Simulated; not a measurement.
# Elastic response of SrTiO3/SrZrO3 superlattice along [001] (80 atoms), part 3 of 3

How stiff is SrTiO3/SrZrO3 superlattice along [001] (80 atoms), and how do its levels respond to strain?

Kohn-Sham DFT, PBE, PAW (set soft_1), plane waves.

The cell: 16 Sr, 4 Ti, 48 O and 12 Zr. Sampling is at Γ alone.

So far. Step 9 (Volume -10 %): The relaxation converged after 8 steps, 1.43 eV below its start, with a largest force component of 0.033 eV/Å. Step 9 (Volume -10 %): Volume -10 %: the energy stands 4.90 eV above that of the reference, at a pressure of 15.7 GPa.

**10. Stretched by 1 % along x**

The relaxed cell is strained along x alone, which gives the stiffness along x and its coupling to y and z.

input.yaml

```yaml
crystal:
  lattice:
    - [8.2109, 0.00293, 0.04121]
    - [0.00296, 8.13201, 0.04154]
    - [0.08159, 0.08144, 16.91958]
  atoms:
    [... the 80 atom lines of step 4 ...]
kpoints:
  mp_grid: { grid: [1, 1, 1] }
hamiltonian:
  xc: pbe
  pseudopotentials: { kind: paw, paw: { folder: soft_1 } }
scf:
  occupations: { method: fermi_dirac, width: 0.05 }
output:
  forces: true
  eigenvalues: true
  stress: true
relax:
  f_tol: 0.05
  max_steps: 70
```

On the command line:

```
> dft run input.yaml --threads 4 --pin off --max-ram 8192MiB --backend cpu --events-out ev --progress --plain --runs-dir out
```

Numbers of over 12 decimals in the logs are rounded to 6 here.

The log of the run:

```text
[...]
Crystal: 80 atoms, lattice volume = 1129.684 Å³
Basis set: ecut = 420 eV, 22127 PW (Γ), exchange–correlation on 120×120×240 points (8 copies of the dense FFT grid, shifted against one another)
Bands: 400, of which v1, the nominal top of the filled ones, is band 320 counted from 1 (319 counted from 0)
Symmetry: 1 space group operations
[...]
k-points: 1
[...]
SCF iter   1: F=—  HF=-144294.933764 eV  |F-HF|=—  |Δ(HF+E_count)|=         —  Δρ=5.32e-2  dr2=3.80e1  ethr=3.10e-3  ⟨swp⟩=8.0  Hψ=1957  notcnv=0  defer=22
[...]
SCF iter   7: F=—  HF=-144288.534040 eV  |F-HF|=—  |Δ(HF+E_count)|=   6.11e-5  Δρ=6.67e-5  dr2=7.98e-5  ethr=2.65e-7  ⟨swp⟩=2.0  Hψ=553  notcnv=0  defer=75
SCF iter   8: F=-144288.534048 eV  HF=-144288.534048 eV  |F-HF|=2.38e-7  |Δ(HF+E_count)|=   7.58e-6  Δρ=1.98e-5  dr2=4.85e-6  ethr=9.77e-9  ⟨swp⟩=20.0  Hψ=2932  notcnv=0
SCF 1 converged in 8 iterations: F = -144288.534048 eV  dr2 = 4.85e-6
[...]
relax step   1: F+E_penalty+E_count = -144288.53404802 eV  Δ(F+E_penalty+E_count) = +0.000e0 eV  max|allowed force component| = 2.214e-1 eV/Å  Δτ_max = 0.0000 Å  (8 SCF iters, dr2 threshold 6.25e-5 eV, accepted)
[...]
relax step   2: F+E_penalty+E_count = -144288.54348546 eV  Δ(F+E_penalty+E_count) = -9.437e-3 eV  max|allowed force component| = 2.027e-1 eV/Å  Δτ_max = 0.0186 Å  (6 SCF iters, dr2 threshold 3.06e-6 eV, accepted)
[...]
relax step   3: F+E_penalty+E_count = -144288.55957877 eV  Δ(F+E_penalty+E_count) = -1.609e-2 eV  max|allowed force component| = 1.603e-1 eV/Å  Δτ_max = 0.0109 Å  (6 SCF iters, dr2 threshold 2.57e-6 eV, accepted)
relax step   4: F+E_penalty+E_count = -144288.56629699 eV  Δ(F+E_penalty+E_count) = -6.718e-3 eV  max|allowed force component| = 6.235e-2 eV/Å  Δτ_max = 0.0064 Å  (6 SCF iters, dr2 threshold 1.61e-5 eV, accepted)
[...]
relax step   5: F+E_penalty+E_count = -144288.56887903 eV  Δ(F+E_penalty+E_count) = -2.582e-3 eV  max|allowed force component| = 2.647e-2 eV/Å  Δτ_max = 0.0051 Å  (6 SCF iters, accepted)
SCF converged after 6 iterations
Free energy (F): -144288.568879 eV
[...]
Internal energy: -144288.568879 eV  (E = F + TS)
E sigma→0 (E₀):  -144288.568879 eV
Fermi energy:    10.129290 eV
[...]
Σ components = -144288.568879   (vs F -144288.568879, Δ=0.00e0)
--- Forces (eV/Å), atoms counted from 1 ---
  atom   1  Sr     0.01492105    -0.00397943     0.00144800
  atom   2  Ti    -0.00160133    -0.02646900    -0.00664220
  atom   3  O     -0.01437386     0.00436910     0.00346422
  atom   4  O      0.01384346     0.00043000    -0.00046028
[...]
atom  80  O     -0.00819234    -0.00147065     0.01297824
  max |Σ_I F_I| component: 5.38e-5 eV/Å
--- Stress (GPa, compression-positive) ---
       -1.637415       0.133503       0.116450
        0.133503      -0.996891       0.034048
        0.116450       0.034048      -0.866035
  P = ⅓ Tr σ = -1.1668 GPa (-11.668 kbar)
--- Band table (eV) ---
[...]
--- Relaxed structure (5 steps of the walk, 5 accepted, 0 SCFs on fresh bases) ---
  F+E_penalty+E_count = -144288.56887903 eV   max|allowed force component| = 2.647e-2 eV/Å
  atoms:
    - { symbol: Sr, position: [0.010689, 0.017769, 0.013203] }
    - { symbol: Ti, position: [0.272111, 0.266309, 0.125656] }
    - { symbol: O, position: [0.220377, 0.273048, 0.996435] }
    - { symbol: O, position: [0.989388, 0.234796, 0.126142] }
[...]
- { symbol: O, position: [0.689615, 0.496130, 0.878285] }
```

It took 41 s on 4 threads of Intel Xeon Platinum 8375C at 2.90GHz (Ice Lake), shared host; peak memory 1.7 GiB; 2.5 min of CPU time.

The relaxation converged after 5 steps, 0.0348 eV below its start, with a largest force component of 0.026 eV/Å.

Stretched by 1 % along x: the energy stands 0.0538 eV above that of the reference, at a pressure of -1.17 GPa.

**11. Compressed by 1 % along x**

The relaxed cell is strained along x alone, which gives the stiffness along x and its coupling to y and z.

input.yaml, the sections that differ from step 10:

```yaml
crystal:
  lattice:
    - [8.0483, 0.00293, 0.04121]
    - [0.0029, 8.13201, 0.04154]
    - [0.07997, 0.08144, 16.91958]
  atoms:
    [... the 80 atom lines of step 4 ...]
# kpoints, hamiltonian, scf, output, relax: as in step 10
```

The log of the run:

```text
[...]
Crystal: 80 atoms, lattice volume = 1107.313 Å³
Basis set: ecut = 420 eV, 21657 PW (Γ), exchange–correlation on 108×120×240 points (8 copies of the dense FFT grid, shifted against one another)
Bands: 400, of which v1, the nominal top of the filled ones, is band 320 counted from 1 (319 counted from 0)
Symmetry: 1 space group operations
[...]
k-points: 1
[...]
SCF iter   1: F=—  HF=-144294.868550 eV  |F-HF|=—  |Δ(HF+E_count)|=         —  Δρ=5.32e-2  dr2=3.77e1  ethr=3.10e-3  ⟨swp⟩=7.0  Hψ=1841  notcnv=0  defer=30
[...]
SCF iter   7: F=—  HF=-144288.527360 eV  |F-HF|=—  |Δ(HF+E_count)|=   1.09e-4  Δρ=6.90e-5  dr2=6.68e-5  ethr=2.59e-7  ⟨swp⟩=2.0  Hψ=557  notcnv=0  defer=75
SCF iter   8: F=-144288.527369 eV  HF=-144288.527368 eV  |F-HF|=6.47e-7  |Δ(HF+E_count)|=   7.84e-6  Δρ=1.93e-5  dr2=4.49e-6  ethr=9.77e-9  ⟨swp⟩=18.0  Hψ=2561  notcnv=0
SCF 1 converged in 8 iterations: F = -144288.527369 eV  dr2 = 4.49e-6
[...]
relax step   1: F+E_penalty+E_count = -144288.52736882 eV  Δ(F+E_penalty+E_count) = +0.000e0 eV  max|allowed force component| = 2.400e-1 eV/Å  Δτ_max = 0.0000 Å  (8 SCF iters, dr2 threshold 6.25e-5 eV, accepted)
[...]
relax step   2: F+E_penalty+E_count = -144288.53476023 eV  Δ(F+E_penalty+E_count) = -7.391e-3 eV  max|allowed force component| = 2.578e-1 eV/Å  Δτ_max = 0.0202 Å  (6 SCF iters, dr2 threshold 3.60e-6 eV, accepted)
[...]
relax step   3: F+E_penalty+E_count = -144288.55588508 eV  Δ(F+E_penalty+E_count) = -2.112e-2 eV  max|allowed force component| = 1.687e-1 eV/Å  Δτ_max = 0.0112 Å  (6 SCF iters, dr2 threshold 4.15e-6 eV, accepted)
relax step   4: F+E_penalty+E_count = -144288.56201817 eV  Δ(F+E_penalty+E_count) = -6.133e-3 eV  max|allowed force component| = 9.543e-2 eV/Å  Δτ_max = 0.0049 Å  (6 SCF iters, dr2 threshold 1.22e-5 eV, accepted)
relax step   5: F+E_penalty+E_count = -144288.56680255 eV  Δ(F+E_penalty+E_count) = -4.784e-3 eV  max|allowed force component| = 2.899e-2 eV/Å  Δτ_max = 0.0169 Å  (6 SCF iters, dr2 threshold 2.91e-6 eV, accepted)
[...]
relax step   6: F+E_penalty+E_count = -144288.56680259 eV  Δ(F+E_penalty+E_count) = -3.586e-8 eV  max|allowed force component| = 2.895e-2 eV/Å  Δτ_max = 0.0000 Å  (6 SCF iters, accepted)
SCF converged after 6 iterations
Free energy (F): -144288.566803 eV
[...]
Internal energy: -144288.566803 eV  (E = F + TS)
E sigma→0 (E₀):  -144288.566803 eV
Fermi energy:    10.339922 eV
[...]
Σ components = -144288.566803   (vs F -144288.566803, Δ=0.00e0)
--- Forces (eV/Å), atoms counted from 1 ---
  atom   1  Sr    -0.00636450    -0.00410970     0.00757824
  atom   2  Ti    -0.01810967    -0.00529270    -0.02058052
  atom   3  O     -0.00369573     0.00229170    -0.00875558
  atom   4  O      0.00695793    -0.00122594    -0.00282232
[...]
atom  80  O     -0.00476600    -0.00252487    -0.00320185
  max |Σ_I F_I| component: 9.16e-6 eV/Å
--- Stress (GPa, compression-positive) ---
        1.654662      -0.124383      -0.171523
       -0.124383       0.982071      -0.058362
       -0.171523      -0.058362       0.947450
  P = ⅓ Tr σ = 1.1947 GPa (11.947 kbar)
--- Band table (eV) ---
[...]
--- Relaxed structure (6 steps of the walk, 6 accepted, 0 SCFs on fresh bases) ---
  F+E_penalty+E_count = -144288.56680259 eV   max|allowed force component| = 2.895e-2 eV/Å
  atoms:
    - { symbol: Sr, position: [0.00862331, 0.016547, 0.013414] }
    - { symbol: Ti, position: [0.269376, 0.267037, 0.126156] }
    - { symbol: O, position: [0.222472, 0.273273, 0.996929] }
    - { symbol: O, position: [0.992917, 0.234649, 0.125518] }
[...]
- { symbol: O, position: [0.688266, 0.495805, 0.878430] }
```

It took 47 s on 4 threads; peak memory 1.7 GiB.

The relaxation converged after 6 steps, 0.0394 eV below its start, with a largest force component of 0.029 eV/Å.

Compressed by 1 % along x: the energy stands 0.0558 eV above that of the reference, at a pressure of 1.19 GPa.

**12. Sheared by 2 % in xy**

A shear of the relaxed cell gives the modulus that volume changes can't reach.

input.yaml, the sections that differ from step 11:

```yaml
crystal:
  lattice:
    - [8.12963, 0.08423, 0.04121]
    - [0.08425, 8.13204, 0.04154]
    - [0.08159, 0.08225, 16.91958]
  atoms:
    [... the 80 atom lines of step 4 ...]
# kpoints, hamiltonian, scf, output, relax: as in step 11
```

The log of the run:

```text
[...]
Crystal: 80 atoms, lattice volume = 1118.387 Å³
Basis set: ecut = 420 eV, 21897 PW (Γ), exchange–correlation on 120×120×240 points (8 copies of the dense FFT grid, shifted against one another)
Bands: 400, of which v1, the nominal top of the filled ones, is band 320 counted from 1 (319 counted from 0)
Symmetry: 1 space group operations
[...]
k-points: 1
[...]
SCF iter   1: F=—  HF=-144294.909112 eV  |F-HF|=—  |Δ(HF+E_count)|=         —  Δρ=5.32e-2  dr2=3.79e1  ethr=3.10e-3  ⟨swp⟩=8.0  Hψ=1956  notcnv=0  defer=21
[...]
SCF iter   7: F=—  HF=-144288.508042 eV  |F-HF|=—  |Δ(HF+E_count)|=   9.38e-5  Δρ=6.84e-5  dr2=6.91e-5  ethr=2.66e-7  ⟨swp⟩=2.0  Hψ=553  notcnv=0  defer=75
SCF iter   8: F=-144288.508051 eV  HF=-144288.508051 eV  |F-HF|=6.21e-7  |Δ(HF+E_count)|=   8.61e-6  Δρ=1.95e-5  dr2=4.61e-6  ethr=9.77e-9  ⟨swp⟩=19.0  Hψ=3020  notcnv=0
SCF 1 converged in 8 iterations: F = -144288.508051 eV  dr2 = 4.61e-6
[...]
relax step   1: F+E_penalty+E_count = -144288.50805149 eV  Δ(F+E_penalty+E_count) = +0.000e0 eV  max|allowed force component| = 6.855e-2 eV/Å  Δτ_max = 0.0000 Å  (8 SCF iters, dr2 threshold 6.25e-5 eV, accepted)
[...]
relax step   2: F+E_penalty+E_count = -144288.51444058 eV  Δ(F+E_penalty+E_count) = -6.389e-3 eV  max|allowed force component| = 7.158e-2 eV/Å  Δτ_max = 0.0233 Å  (7 SCF iters, accepted)
[...]
relax step   3: F+E_penalty+E_count = -144288.52408265 eV  Δ(F+E_penalty+E_count) = -9.642e-3 eV  max|allowed force component| = 2.371e-2 eV/Å  Δτ_max = 0.0191 Å  (6 SCF iters, accepted)
SCF converged after 6 iterations
Free energy (F): -144288.524083 eV
[...]
Internal energy: -144288.524083 eV  (E = F + TS)
E sigma→0 (E₀):  -144288.524083 eV
Fermi energy:    10.252781 eV
[...]
Σ components = -144288.524083   (vs F -144288.524083, Δ=0.00e0)
--- Forces (eV/Å), atoms counted from 1 ---
  atom   1  Sr     0.00675713     0.00135857     0.01433389
  atom   2  Ti    -0.02371256     0.01432062     0.01321878
  atom   3  O     -0.00731957     0.01936399     0.01387858
  atom   4  O      0.00617960    -0.00214810    -0.01847742
[...]
atom  80  O     -0.00635964     0.00399856    -0.00241267
  max |Σ_I F_I| component: 8.12e-5 eV/Å
--- Stress (GPa, compression-positive) ---
        0.252732      -1.436249       0.045519
       -1.436249       0.236962       0.042992
        0.045519       0.042992       0.170826
  P = ⅓ Tr σ = 0.2202 GPa (2.202 kbar)
--- Band table (eV) ---
[...]
--- Relaxed structure (3 steps of the walk, 3 accepted, 0 SCFs on fresh bases) ---
  F+E_penalty+E_count = -144288.52408265 eV   max|allowed force component| = 2.371e-2 eV/Å
  atoms:
    - { symbol: Sr, position: [0.011268, 0.016817, 0.013187] }
    - { symbol: Ti, position: [0.270873, 0.266371, 0.125855] }
    - { symbol: O, position: [0.221095, 0.271101, 0.996789] }
    - { symbol: O, position: [0.990648, 0.231948, 0.125692] }
[...]
- { symbol: O, position: [0.689083, 0.496555, 0.878562] }
```

Elapsed: 26 s, on 4 threads; peak memory 1.7 GiB; 94 s of CPU time.

The relaxation converged after 3 steps, 0.0160 eV below its start, with a largest force component of 0.024 eV/Å.

Sheared by 2 % in xy: the energy stands 0.0986 eV above that of the reference, at a pressure of 0.220 GPa.

**13. Pressure against volume**

Atoms are relaxed at each volume, in the scaled cell.

```tsv
volume change (%)	volume (Å³/atom)	energy change (meV/atom)	pressure (GPa)	largest move on relaxing (Å)	bonds	gap (eV)
-10	12.583	61.20	15.72	0.16	-	3.16
-6	13.142	20.00	8.18	0.11	-	3.22
-3	13.562	4.68	3.67	0.06	-	3.24
+0	13.981	0.00	-0.02	-	-	3.30
+3	14.401	4.07	-3.04	0.06	-	3.31
+6	14.820	15.40	-5.46	0.12	-	3.34
```

**14. Uniaxial strain and shear**

Stress (GPa, compression positive) less that of the relaxed cell, atoms relaxed:

```tsv
strain	xx	yy	zz	xy	energy change (meV/atom)
stretched by 1 % along x	-1.614	-0.972	-0.866	0.125	0.67
compressed by 1 % along x	1.678	1.007	0.947	-0.133	0.70
sheared by 2 % in xy	0.276	0.262	0.171	-1.445	1.23
```

**15. Findings**

The bulk modulus, from the slope of pressure against ln V over the three points nearest the relaxed volume, is 112 GPa; a quadratic over all points gives a pressure derivative of about 6.2. The gap goes from 3.16 eV at the smallest volume to 3.34 eV at the largest, +1.1 eV per unit of ln V by a straight line, on the run's k-points. In the Cartesian axes of the cell, finite differences give C11 = 165, C12 = 98.9, C13 = 90.7 and C66 = 72.2 GPa (the shear of 2 % is the engineering strain, εxy = 0.01). The mean of C11, C12 and C13, which equals the bulk modulus in a cubic or isotropic solid, is 118 GPa: it agrees with the bulk modulus within 10 %.

Caveats: Strains are finite and relaxations stop at the force tolerance of the input, which can leave moduli too stiff; they are those of a static cell at zero temperature. Volumes are changed with the cell's shape held, so in an anisotropic solid the modulus lies over the one under free hydrostatic load. The program notes that the SCF threshold of the relaxations is loose for the stress. The host structure and its lattice constant were typed by rule, without a check against the phase diagram.

The DFT runs together took 10 min of wall time.

[Logs are printed without paths, hosts, clocks, repeated set-up lines and the standing remarks that a program may print on its own settings, such as how far it seeks lower states.]

[Hosts, paths, dates, database ids (printed as entryN), source tags and the programs' standing remarks are cut or masked in the printed files.]
